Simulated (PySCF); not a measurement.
Gas-phase reaction: 3 BH2Cl ⇌ BHCl2 + HCl + 2 BH2

Computed with PySCF and rigid-rotor harmonic-oscillator thermochemistry at 1 bar. † marks an energy on the PBE0/def2-TZVP geometry and frequencies; other levels use their own. MP2 and CCSD(T) freeze the core. Open shells (unrestricted): BH2 (multiplicity 2); the rest are closed-shell singlets. B3LYP is the form with VWN-RPA correlation. BH2Cl: computed as isolated molecules; such fragments, hydroxides, amides, oligomers or adducts are transient or little studied in the gas. MP2 isn't extrapolated to the basis-set limit. CCSD(T) isn't extrapolated to the basis-set limit.

```csv
level,"ΔH°(298 K), kJ"
B3LYP/def2-TZVP†,(withheld)
CCSD(T)/def2-SVP†,539
M06-2X/def2-TZVP†,(withheld)
MP2/def2-SVP†,538
PBE/def2-SVP,549
PBE0/def2-SVP†,(withheld)
PBE0/def2-TZVP,(withheld)
ωB97X-V/def2-TZVP†,551
```

Problem. What belongs in the gaps?

Solution. 
- B3LYP/def2-TZVP†, ΔH°(298 K), kJ: 534
- M06-2X/def2-TZVP†, ΔH°(298 K), kJ: 545
- PBE0/def2-SVP†, ΔH°(298 K), kJ: 542
- PBE0/def2-TZVP, ΔH°(298 K), kJ: 533
